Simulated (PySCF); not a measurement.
Gas-phase reaction: 2 GeCl₃ + 3 H₂ = 2 GeH₃Cl + 4 Cl

Energies from PySCF (xtb for GFN2), thermal terms from the rigid-rotor harmonic-oscillator model, ideal gas at 1 bar. † marks an energy on the PBE0/def2-TZVP geometry and frequencies; other levels use their own. MP2 freezes the core. Open shells (unrestricted): GeCl₃ (multiplicity 2), Cl (multiplicity 2, electronic degeneracy 6); the rest are closed-shell singlets. GFN2 has no spin-polarisation term. Spin-orbit splitting is ignored; it lowers the true energy and changes the entropy of Cl. Ge: all electrons, no relativistic terms. GeCl₃: computed as isolated molecules; such fragments, hydroxides, amides, oligomers or adducts are transient or little studied in the gas. MP2 isn't extrapolated to the basis-set limit; its ΔH°(298 K) is 755.4 kJ in def2-SVP and 869.7 kJ in def2-TZVPP. The harmonic model lacks anharmonicity and excited electronic states, which grow with temperature; levels with a mode under 35 cm⁻¹ are left out.

ΔH° and ΔS° at 298 K: BLYP/def2-TZVP† 860 kJ, 137 J/K; GFN2-xTB 958 kJ, 114 J/K; HF/def2-TZVP† 551 kJ, 137 J/K; MP2/def2-SVP† 755 kJ, 137 J/K.

With the heat capacities included, give log10 K (1 bar) at 800, 1200, 1400, 1800, 2000 K from BLYP/def2-TZVP†, GFN2-xTB, HF/def2-TZVP†, MP2/def2-SVP†.


```csv
T (K),BLYP/def2-TZVP†,GFN2-xTB,HF/def2-TZVP†,MP2/def2-SVP†
800,-49.5,-57.1,-29.3,-42.7
1200,-31.0,-36.4,-17.5,-26.5
1400,-25.7,-30.5,-14.1,-21.8
1800,-18.5,-22.5,-9.6,-15.5
2000,-16.0,-19.7,-7.9,-13.3
```
